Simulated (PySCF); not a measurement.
Gas-phase reaction: BH2Cl + Cl2 ⇌ BCl3 + 2 H

Method: PySCF energies (xtb for GFN2) plus ideal-gas RRHO corrections (1 bar). † marks an energy on the PBE0/def2-TZVP geometry and frequencies; other levels use their own. MP2 freezes the core. Open shells (unrestricted): H (multiplicity 2); the rest are closed-shell singlets. GFN2 has no spin-polarisation term. BH2Cl: computed as isolated molecules; such fragments, hydroxides, amides, oligomers or adducts are transient or little studied in the gas. MP2 isn't extrapolated to the basis-set limit; its ΔH°(298 K) is 2.6 kJ in def2-SVP and 58.0 kJ in def2-TZVPP. The harmonic model lacks anharmonicity and excited electronic states, which grow with temperature; levels with a mode under 35 cm⁻¹ are left out.

ΔH° and ΔS° at 298 K: BLYP/def2-TZVP† 134 kJ, 62 J/K; GFN2-xTB 363 kJ, 66 J/K; MP2/def2-SVP† 3 kJ, 62 J/K; PBE0/def2-QZVP† 95 kJ, 62 J/K.

With the heat capacities included, give log10 K (1 bar) at 600, 1000, 1800, 2000, 2500 K from BLYP/def2-TZVP†, GFN2-xTB, MP2/def2-SVP†, PBE0/def2-QZVP†.


```json
[
 {"T (K)": "600", "BLYP/def2-TZVP†": "-8.2", "GFN2-xTB": "-27.8", "MP2/def2-SVP†": "3.3", "PBE0/def2-QZVP†": "-4.7"},
 {"T (K)": "1000", "BLYP/def2-TZVP†": "-3.1", "GFN2-xTB": "-14.7", "MP2/def2-SVP†": "3.8", "PBE0/def2-QZVP†": "-1.0"},
 {"T (K)": "1800", "BLYP/def2-TZVP†": "0.5", "GFN2-xTB": "-5.8", "MP2/def2-SVP†": "4.4", "PBE0/def2-QZVP†": "1.7"},
 {"T (K)": "2000", "BLYP/def2-TZVP†": "1.0", "GFN2-xTB": "-4.6", "MP2/def2-SVP†": "4.5", "PBE0/def2-QZVP†": "2.1"},
 {"T (K)": "2500", "BLYP/def2-TZVP†": "1.9", "GFN2-xTB": "-2.6", "MP2/def2-SVP†": "4.6", "PBE0/def2-QZVP†": "2.7"}
]
```
